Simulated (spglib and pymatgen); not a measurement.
CsSbH4O5: a form to analyse

Space group P-1 (No. 2); a = 6.7509 Å, b = 6.7803 Å, c = 7.5970 Å, α = 90.30°, β = 109.97°, γ = 113.63°

| atom | site | symmetry | x | y | z |
|---|---|---|---|---|---|
| Cs | 2i | 1 | 0.1719 | 0.0086 | 0.2858 |
| Sb | 2i | 1 | 0.4628 | 0.6331 | 0.1410 |
| H | 2i | 1 | 0.7137 | 0.4576 | 0.3156 |
| H | 2i | 1 | 0.9046 | 0.3739 | 0.1197 |
| H | 2i | 1 | 0.2803 | 0.5197 | 0.3855 |
| H | 2i | 1 | 0.6585 | 0.0456 | 0.1901 |
| O | 2i | 1 | 0.6859 | 0.6721 | 0.0074 |
| O | 2i | 1 | 0.3405 | 0.4523 | 0.6289 |
| O | 2i | 1 | 0.7386 | 0.2658 | 0.0680 |
| O | 2i | 1 | 0.2205 | 0.5589 | 0.2581 |
| O | 2i | 1 | 0.3575 | 0.0605 | 0.7196 |

Task: Which lines does a powder of this crystal give with Co Kα radiation (λ = 1.79026 Å)?

Result: Simulated powder pattern, Co Kα, λ = 1.79026 Å (kinematic, ideal powder, no thermal factors, no anomalous dispersion; the 30 strongest lines at most, above 1 %, up to 2θ = 90°):

```json
[
 {"2θ (°)": "14.61", "I/Imax (%)": "41", "hkl": "(001)"},
 {"2θ (°)": "17.97", "I/Imax (%)": "42", "hkl": "(100)"},
 {"2θ (°)": "18.62", "I/Imax (%)": "80", "hkl": "(1 -1 0)"},
 {"2θ (°)": "20.40", "I/Imax (%)": "100", "hkl": "(0 -1 1)"},
 {"2θ (°)": "27.23", "I/Imax (%)": "90", "hkl": "(101)"},
 {"2θ (°)": "28.46", "I/Imax (%)": "87", "hkl": "(1 1 -1)"},
 {"2θ (°)": "29.46", "I/Imax (%)": "41", "hkl": "(002)"},
 {"2θ (°)": "29.61", "I/Imax (%)": "43", "hkl": "(110)"},
 {"2θ (°)": "30.83", "I/Imax (%)": "19", "hkl": "(1 -2 0)"},
 {"2θ (°)": "31.19", "I/Imax (%)": "55", "hkl": "(-2 1 1)"},
 {"2θ (°)": "31.42", "I/Imax (%)": "66", "hkl": "(-1 1 2)"},
 {"2θ (°)": "31.51", "I/Imax (%)": "49", "hkl": "(0 -1 2)"},
 {"2θ (°)": "33.67", "I/Imax (%)": "35", "hkl": "(-2 0 1)"},
 {"2θ (°)": "33.74", "I/Imax (%)": "53", "hkl": "(-1 2 1)"},
 {"2θ (°)": "33.98", "I/Imax (%)": "23", "hkl": "(020)"},
 {"2θ (°)": "34.81", "I/Imax (%)": "37", "hkl": "(1 -2 1)"},
 {"2θ (°)": "36.31", "I/Imax (%)": "24", "hkl": "(-2 1 2)"},
 {"2θ (°)": "39.43", "I/Imax (%)": "30", "hkl": "(021)"},
 {"2θ (°)": "40.46", "I/Imax (%)": "34", "hkl": "(2 -1 1)"},
 {"2θ (°)": "44.04", "I/Imax (%)": "21", "hkl": "(1 -2 2)"},
 {"2θ (°)": "46.15", "I/Imax (%)": "44", "hkl": "(-2 0 3)"},
 {"2θ (°)": "49.39", "I/Imax (%)": "30", "hkl": "(022)"},
 {"2θ (°)": "49.78", "I/Imax (%)": "14", "hkl": "(-2 3 1)"},
 {"2θ (°)": "52.00", "I/Imax (%)": "21", "hkl": "(030)"},
 {"2θ (°)": "52.37", "I/Imax (%)": "22", "hkl": "(-3 0 2)"},
 {"2θ (°)": "53.75", "I/Imax (%)": "28", "hkl": "(2 -2 2)"},
 {"2θ (°)": "55.18", "I/Imax (%)": "17", "hkl": "(103)"},
 {"2θ (°)": "58.02", "I/Imax (%)": "19", "hkl": "(2 2 -1)"},
 {"2θ (°)": "58.08", "I/Imax (%)": "15", "hkl": "(3 -3 0)"},
 {"2θ (°)": "64.36", "I/Imax (%)": "13", "hkl": "(-2 3 3)"}
]
```

The structure is the DFT-relaxed one (GGA, GGA+U or r2SCAN) of Materials Project entry mp-1192790. (spglib and pymatgen; tolerance 0.01 Å.)
